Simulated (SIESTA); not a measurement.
SIESTA run on a (001) slab of Zr (cut from a parent of space group no. 194; 2 atoms in the cell): self-consistent single point.

Method of the run: GGA PBE, numerical atomic orbitals DZP, PseudoDojo PBE standard norm-conserving potentials (rewritten from UPF to PSML) (SIESTA).

```yaml
crystal:
  lattice:
    - [3.24615, 0.00000, 0.00000]
    - [-1.62308, 2.81125, 0.00000]
    - [0.00000, 0.00000, 16.58780]
  atoms:
    - { symbol: Zr, position: [0.66667, 0.33333, 0.42200] }
    - { symbol: Zr, position: [0.33333, 0.66667, 0.57800] }
```

Reference input (self-consistent single point, DFT, GGA PBE, numerical atomic orbitals DZP, PseudoDojo PBE standard norm-conserving potentials (rewritten from UPF to PSML)): XC.functional = GGA; XC.authors = PBE; potentials = PseudoDojo PBE standard; PAO.BasisSize = DZP; PAO.EnergyShift = 0.005 Ry; MeshCutoff = 350 Ry; kgrid.MonkhorstPack = 11 11 1; OccupationFunction = MP; OccupationMPOrder = 0; ElectronicTemperature = 100 meV; MaxSCFIterations = 150; SCF.Mixer.Method = Pulay. This run's input differs from it in these lines:

```diff
@@ -27,4 +27,4 @@
 %block kgrid.MonkhorstPack
-   11   0   0  0.0
-    0  11   0  0.0
+   12   0   0  0.0
+    0  12   0  0.0
     0   0   1  0.0
```

Output (repeated stretches shortened):

```
        iscf     Eharris(eV)        E_KS(eV)     FreeEng(eV)     dDmax    Ef(eV) dHmax(eV)
   scf:    1    -2738.721960    -2750.561070    -2750.596127  1.782743 -4.722698  4.039371
   scf:    2    -2752.370778    -2751.598145    -2751.635238  0.064760 -4.442252  1.950259
   scf:    3    -2752.185277    -2752.021649    -2752.053850  0.055475 -4.230006  1.448501
   scf:    4    -2751.911219    -2752.036627    -2752.071660  0.132561 -4.617674  1.574699
   scf:    5    -2752.158509    -2752.104825    -2752.138674  0.008108 -4.535556  0.950144
   [... 4 lines left out ...]
   scf:   10    -2752.142979    -2752.143241    -2752.174349  0.003518 -4.360015  0.006876
   scf:   11    -2752.143135    -2752.143191    -2752.174353  0.000223 -4.360660  0.003861
   scf:   12    -2752.143218    -2752.143205    -2752.174354  0.000126 -4.359940  0.000156
   scf:   13    -2752.143205    -2752.143205    -2752.174354  0.000010 -4.359909  0.000051
SCF Convergence by DM+H criterion
max |DM_out - DM_in|         :     0.0000103861
max |H_out - H_in|      (eV) :     0.0000513936
SCF cycle converged after 13 iterations

Using DM_out to compute the final energy and forces

siesta: E_KS(eV) =            -2752.1432

siesta: E_KS - E_eggbox =     -2752.1432

siesta: Atomic forces (eV/Ang):
     1   -0.000000    0.000000    0.847260
     2    0.000000   -0.000000   -0.847260
   Tot    0.000000    0.000000    0.000000
   Max    0.847260
   Res    0.489166    sqrt( Sum f_i^2 / 3N )
   Max    0.847260    constrained

Stress tensor Voigt[x,y,z,yz,xz,xy] (kbar):       24.67       24.67       23.20        0.00       -0.00        0.00
(Free)E + p*V (eV/cell)    -2754.4588
Target enthalpy (eV/cell)    -2752.1744

siesta: Program's energy decomposition (eV):
siesta: FreeEng =     -2752.174354

   [... lines left out ...]

siesta: Cell volume =        151.375829 Ang**3

siesta: Pressure (static):
siesta:                Solid            Molecule  Units
siesta:          -0.00016436         -0.00011178  Ry/Bohr**3
siesta:          -0.01509115         -0.01026313  eV/Ang**3
siesta:         -24.17868513        -16.44334347  kBar

siesta: Electric dipole (a.u.)  =   -0.000000   -0.000000   -0.000000
siesta: Electric dipole (Debye) =   -0.000000   -0.000000   -0.000000
```

The run converged in 13 iterations. Against the reference run the free energy drops by 7.2 meV/atom and the largest force stays at 0.847 eV/Å.

The starting cell has typed, rounded lattice constants, without a prior relaxation at this level. The slab is cut from that crystal, and its faces are unrelaxed. Its lattice was rescaled by up to half a per cent. Values carry the incompleteness of an atom-centred basis.
